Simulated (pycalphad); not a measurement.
All values are pycalphad results on the COST 507 light-alloy database (1999) (1 atm), not direct measurements. The database dates from 1999; later assessments differ in places, in temperatures and in the compounds included. Phase fractions are per mole of atoms.

**Question.** Give the equilibrium state of Al-10.08Cu-0.433Mg (wt.%) at 477 °C.

**Answer.** FCC_A1, fraction 0.899, with 3.3 Cu, 0.50 Mg wt.%; ALCU_THETA, fraction 0.101, with 52.9 Cu, no Mg wt.%.

**Question.** Give the equilibrium state of Al-10.08Cu-0.433Mg (wt.%) at 577 °C.

**Answer.** FCC_A1, fraction 0.730, with 3.4 Cu, 0.26 Mg wt.%; LIQUID, fraction 0.270, with 25.7 Cu, 0.85 Mg wt.%.

Database names, with the compositions (at.%) that they take in these runs: ALCU_THETA: Al 67 Cu 32. FCC_A1 is fcc. An entry "none" or "no" means that the model of the phase leaves that element out.
